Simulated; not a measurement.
# C on Al(111): change of the work function, part 4 of 4

How does C on the fcc site change the work function of Al(111) as the layer fills?

Plane-wave DFT, PBE, built-in PAW (set soft_1); PAW set soft_1.

So far, work function, upper face (eV): step 2 (the clean slab) 4.02; step 3 (37 atoms, coverage 0.111 ML, cell 3x3) 4.37; step 4 (17 atoms, coverage 0.25 ML, cell 2x2) 5.01; step 5 (18 atoms, coverage 0.5 ML, cell 2x2) 5.65.

## 6. Adsorbate added, k-mesh 12×12×1, coverage 1 ML

System of this step: Al4C (C/Al(111)). The cell holds 5 atoms: 4 Al and 1 C. Its edges and angles: a = 2.864 Å, b = 2.864 Å, c = 26.133 Å, α = 90.0°, β = 90.0°, γ = 60.0°. Vacuum lies along c.

Another coverage, to see how the dipoles act on each other as their distance changes.

The input, input.yaml:

```yaml
crystal:
  lattice:
    - [2.8637824638, 0.0, 0.0]
    - [1.4318912319, 2.4801083646, 0.0]
    - [0.0, 0.0, 26.1327963654]
  atoms:
    - { symbol: Al, position: [0.0, 0.0, 0.3443948315] }
    - { symbol: Al, position: [0.3333333333, 0.3333333333, 0.4338712334] }
    - { symbol: Al, position: [0.6666666667, 0.6666666667, 0.5213171334] }
    - { symbol: Al, position: [0.0, 0.0, 0.6105957713] }
    - { symbol: C, position: [0.3333333333, 0.3333333333, 0.6556051685] }
kpoints:
  mp_grid: { grid: [12, 12, 1] }
hamiltonian:
  xc: pbe
  pseudopotentials: { kind: paw, paw: { folder: soft_1 } }
scf:
  occupations: { method: fermi_dirac, width: 0.1 }
  convergence: { dr2_threshold: 1.0e-08 }
efield:
  axis: 3
  dipole_correction: true
  ramp_position: 0.97
  ramp_width: 0.06
relax:
  f_tol: 0.02
  max_steps: 60
  constraints: [{ sites: [0, 1] }]
output:
  write_potential: true
  write_density: true
  volumetric_format: npy
```

On the command line:

```sh
> dft run input.yaml --threads 2 --pin off --max-ram 4096MiB --backend cpu --events-out ev --progress --plain --runs-dir out
```

Numbers of over 12 decimals in the logs are rounded to 6 here.

What it wrote:

```text
[...]
Crystal: 5 atoms, lattice volume = 185.608 Å³
Basis set: ecut = 420 eV, 3639 PW (Γ), exchange–correlation on 40×40×360 points (8 copies of the dense FFT grid, shifted against one another)
Bands: 13, of which v1, the nominal top of the filled ones, is band 8 counted from 1 (7 counted from 0)
Symmetry: 6 space group operations
[...]
--- Relaxed structure (4 steps of the walk, 4 accepted, 0 SCFs on fresh bases) ---
  F+E_penalty+E_count = -2396.88021045 eV   max|allowed force component| = 3.339e-3 eV/Å
  atoms:
[...]
- { symbol: Al, position: [0.333333, 0.333333, 0.4338712334] }
    - { symbol: Al, position: [0.666667, 0.666667, 0.520923] }
[...]
- { symbol: C, position: [0.333333, 0.333333, 0.654300] }
[key lines of the parts left out:]
SCF converged after 7 iterations
Free energy (F): -2396.880210 eV
Fermi energy:    -0.262494 eV
Dipole field:    D = -0.115907 V/Å  (p = -0.118890 e·Å, saw-weighted, corrected)
Work function:   Φ+ = 6.9624 eV   Φ− = 3.9334 eV
```

Elapsed: 5.4 s, on 2 threads of Intel Xeon 6975P-C (Granite Rapids), shared host; peak memory 0.44 GiB; 10 s of CPU time.

The steps of the relaxation:

```
step  energy less that of the first step (eV)  largest force component (eV/Å)
   1                                   0.0000                          0.6582
   2                                  -0.0164                          0.4393
   3                                  -0.0393                          0.0486
   4                                  -0.0396                          0.0033
```

Forces are held to the 6 operations that the run works with; a distortion that breaks them can't arise in this run.

The atoms that moved most (Å):

```
atom     dx     dy      dz  length
 Al4  0.000  0.000   0.091   0.091
  C5  0.000  0.000  -0.034   0.034
 Al3  0.000  0.000  -0.010   0.010
```

The relaxed structure:

```xyz
5
Lattice="2.8638 0.0000 0.0000 1.4319 2.4801 0.0000 0.0000 0.0000 26.1328" Properties=species:S:1:pos:R:3
Al    0.0000    0.0000    9.0000
Al    1.4319    0.8267   11.3383
Al    2.8638    1.6534   13.6132
Al    0.0000    0.0000   16.0473
C     1.4319    0.8267   17.0987
```

Running mean over 2.338 Å of the planar mean; the ramp of the sawtooth is left out. Table of electron's electrostatic potential energy less the Fermi level by z:

z (Å), electron's electrostatic potential energy less the Fermi level (eV) and a bar from the least value:
```
      3.5       3.93 #######################
      4.0       3.93 #######################
      4.5       3.93 #######################
      5.0       3.93 #######################
      5.5       3.91 #######################
      6.0       3.85 #######################
      6.5       3.62 ######################
      7.0       2.86 ####################
      7.5       1.01 ################
      8.0      -1.02 ###########
      8.5      -2.98 #######
      9.0      -3.91 #####
      9.5      -4.05 ####
     10.0      -4.07 ####
     10.5      -4.09 ####
     11.0      -4.10 ####
     11.5      -4.16 ####
     12.0      -4.31 ####
     12.5      -4.29 ####
     13.0      -4.27 ####
     13.5      -4.10 ####
     14.0      -3.90 #####
     14.5      -3.72 #####
     15.0      -3.61 #####
     15.5      -3.89 #####
     16.0      -5.54 #
     16.5      -5.96 
     17.0      -3.90 #####
     17.5      -1.41 ###########
     18.0       1.77 ##################
     18.5       5.00 #########################
     19.0       6.57 #############################
     19.5       6.89 ##############################
     20.0       6.95 ##############################
     20.5       6.96 ##############################
     21.0       6.96 ##############################
     21.5       6.96 ##############################
     22.0       6.96 ##############################
     22.5       6.96 ##############################
     23.0       6.96 ##############################
```

The relaxation took 4 steps and lowered the energy by 0.040 eV; the largest force on the free atoms ends at 0.0033 eV/Å.

The covered face has 6.96 eV, +2.94 eV against the clean one; the bare back face has moved by -0.08 eV, a measure of how thin the slab is.

## 7. Work function against coverage

This step: plane-wave DFT, PBE, built-in PAW (set soft_1); work function against coverage; PAW set soft_1.

The runs are now put side by side.

This step gave:

```yaml
work_function_of_the_clean_face: 4.020 eV
largest_change_of_the_work_function: 2.942 eV
```

Work function of the covered face against coverage:

```
coverage (adsorbates/nm²)  work function of the covered face (eV)
                     0.00                                    4.02
                     1.56                                    4.37
                     3.52                                    5.01
                     7.04                                    5.65
                    14.08                                    6.96
```

The dipole per adsorbate comes from the change of the cell's dipole. Coverage, by row:

```
coverage (1/nm²)  coverage (ML)  work function (eV)  change (eV)  dipole per adsorbate, positive end outwards (debye)  mean height of the added atoms over the highest substrate atom (Å)
           1.564         0.1111               4.373       0.3528                                               -0.683                                                              0.7698
            3.52           0.25               5.008       0.9881                                               -0.785                                                              0.8026
            7.04            0.5               5.652        1.632                                               -0.629                                                              0.6656
           14.08              1               6.962        2.942                                               -0.571                                                               1.051
```

## 8. Summary of results

- work function of the clean face: 4.02 eV
- work function at 0.11 ML: 4.37 eV
- work function at 0.25 ML: 5.01 eV
- work function at 0.5 ML: 5.65 eV
- work function at 1 ML: 6.96 eV
- dipole per adsorbate at 0.11 ML, positive end outwards: -0.68 D

C raises the work function of Al(111) at the lowest coverage, by 0.35 eV: the adsorbate layer has its negative end outwards. The slab has 4 layers, at the tabulated experimental lattice constant, one starting site was run, and quantum-size effects of a slab this thin can reach one or two tenths of an eV.

[Logs are printed without paths, hosts, clocks, repeated set-up lines and the standing remarks that a program may print on its own settings, such as how far it seeks lower states.]

[Hosts, paths, dates, database ids (printed as entryN), source tags and the programs' standing remarks are cut or masked in the printed files.]

[Maps of the electrostatic potential energy from the program leave out the sawtooth potential of an applied field or a dipole correction, so their vacuum need not be flat; planar profiles and work functions include it.]
